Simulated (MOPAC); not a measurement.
Input file for MOPAC: AM1 on SiB-, 2S+1 = 3, a spin state set in the input, which need not be the lowest, a point of a bond scan (R = 1.910 Å). Charge -1.

```
AM1 1SCF PRECISE CHARGE=-1 UHF MS=1 THREADS=1
BSi

B      0.00000000 1     0.00000000 1     0.00000000 1
Si     0.00000000 1     0.00000000 1     1.90990700 1
```

Output:

```
*******************************************************************************
 **                                                                           **
 **                              MOPAC v23.2.5                                **
 **                                                                           **
 *******************************************************************************
 ** MOPAC's Digital Object Identifier: https://doi.org/10.5281/zenodo.6511958 **
 **                                                                           **
 ** Please cite the open-source release paper for use of this MOPAC version:  **
 ** J. E. Moussa and J. J. P. Stewart (2026)                                  **
 ** MOPAC: An open-source semiempirical molecular orbital program             **
 ** J. Open Source Softw., 11(119), 8025, https://doi.org/10.21105/joss.08025 **
 *******************************************************************************

                              AM1 CALCULATION RESULTS

 *******************************************************************************
 *  AM1        - The AM1 Hamiltonian to be used
 *  UHF        - UNRESTRICTED HARTREE-FOCK CALCULATION
 *
 *
 *
 *                 CHARGE ON SYSTEM = -1
 *
 *
 *
 *  MS=        - IN MECI, MAGNETIC COMPONENT OF SPIN =  1.0
 *  PRECISE    - TIGHTER CRITERIA TO BE USED
 *  1SCF       - DO 1 SCF AND THEN STOP
 *  THREADS=1  - MULTI-THREADING NOT USED
 *  T=         - A TIME OF 172800.0 SECONDS REQUESTED
 *  DUMP=N     - RESTART FILE WRITTEN EVERY 7200.0 SECONDS REQUESTED
 *******************************************************************************
AM1 1SCF PRECISE CHARGE=-1 UHF MS=1 THREADS=1
 BSi

   ATOM   CHEMICAL          X               Y               Z
  NUMBER   SYMBOL      (ANGSTROMS)     (ANGSTROMS)     (ANGSTROMS)

     1       B          0.00000000  *   0.00000000  *   0.00000000  *
     2      Si          0.00000000  *   0.00000000  *   1.90990700  *



          CARTESIAN COORDINATES

    NO.       ATOM           X           Y           Z

     1         B          0.0000      0.0000      0.0000
     2        Si          0.0000      0.0000      1.9099

  B: (AM1): M.J.S. DEWAR ET AL, ORGANOMETALLICS, 7, 513-521 (1988)
 Si: (AM1): M.J.S.DEWAR, C. JIE, ORGANOMETALLICS, 6, 1486-1490 (1987).

           Empirical Formula: B Si  =     2 atoms



      MOLECULAR POINT GROUP   :   C*v


          UHF CALCULATION, NO. OF ALPHA ELECTRONS =    5
                           NO. OF BETA  ELECTRONS =    3

 -------------------------------------------------------------------------------
 AM1 1SCF PRECISE CHARGE=-1 UHF MS=1 THREADS=1
 BSi



     1SCF WAS SPECIFIED, SO BFGS WAS NOT USED
     SCF FIELD WAS ACHIEVED


                              AM1 CALCULATION
                                                       MOPAC v23.2.5 Linux




          FINAL HEAT OF FORMATION =        111.03380 KCAL/MOL =     464.56543 KJ/MOL


          COSMO AREA              =         92.22 SQUARE ANGSTROMS
          COSMO VOLUME            =         79.86 CUBIC ANGSTROMS

          IONIZATION POTENTIAL    =          1.051631 EV
          ALPHA SOMO LUMO (EV)    =         -2.392  7.606
          BETA  SOMO LUMO (EV)    =         -1.052  4.980
          NO. OF ALPHA ELECTRONS  =          5
          NO. OF BETA  ELECTRONS  =          3
          MOLECULAR WEIGHT        =         38.8955         POINT GROUP:  C*v

          MOLECULAR DIMENSIONS (Angstroms)

            Atom       Atom       Distance
           Si     2    B     1     1.90991
           Si     2    B     1     0.00000
            B     1   Si     2     0.00000


          SCF CALCULATIONS        =          1





   ATOM   CHEMICAL          X               Y               Z
  NUMBER   SYMBOL      (ANGSTROMS)     (ANGSTROMS)     (ANGSTROMS)

     1       B          0.00000000  *   0.00000000  *   0.00000000  *
     2      Si          0.00000000  *   0.00000000  *   1.90990700  *

                             CARTESIAN COORDINATES

   1    B        0.000000000     0.000000000     0.000000000
   2   Si        0.000000000     0.000000000     1.909907000


           Empirical Formula: B Si  =     2 atoms



      MOLECULAR POINT GROUP   :   C*v


          ALPHA EIGENVALUES
 -11.74493  -4.11064  -3.11350  -2.44139  -2.39166   7.60608   7.76598   9.31405


           BETA EIGENVALUES
 -11.75505  -2.15312  -1.05163   4.97980   6.94187   7.66812   7.87645   9.79780


              NET ATOMIC CHARGES AND DIPOLE CONTRIBUTIONS

  ATOM NO.   TYPE          CHARGE      No. of ELECS.   s-Pop       p-Pop
    1          B           0.178007        2.8220     1.91878     0.90322
    2         Si          -1.178007        5.1780     1.11218     4.06583
 DIPOLE           X         Y         Z       TOTAL
 POINT-CHG.     0.000     0.000    -4.183     4.183
 HYBRID        -0.000     0.000     2.514     2.514
 SUM           -0.000     0.000    -1.668     1.668


          ATOMIC ORBITAL ELECTRON POPULATIONS

     Atom    s        px        py        pz
    1  B   1.91878   0.15871   0.03804   0.70646
    2 Si   1.11218   1.84129   0.96196   1.26259


                    (SZ)    =    1.000000
                    (S**2)  =    2.031125


          ATOMIC ORBITAL SPIN POPULATIONS

    Atom   Total    s     px     py     pz
         Atomic
    1  B -0.1349  0.013 -0.064  0.038 -0.121
    2 Si  2.1349  0.655  0.064  0.962  0.453

 **********************
 *                    *
 * JOB ENDED NORMALLY *
 *                    *
 **********************




 == MOPAC DONE ==
```

The run finished.

Cost: around 0.020 core-seconds (rough).
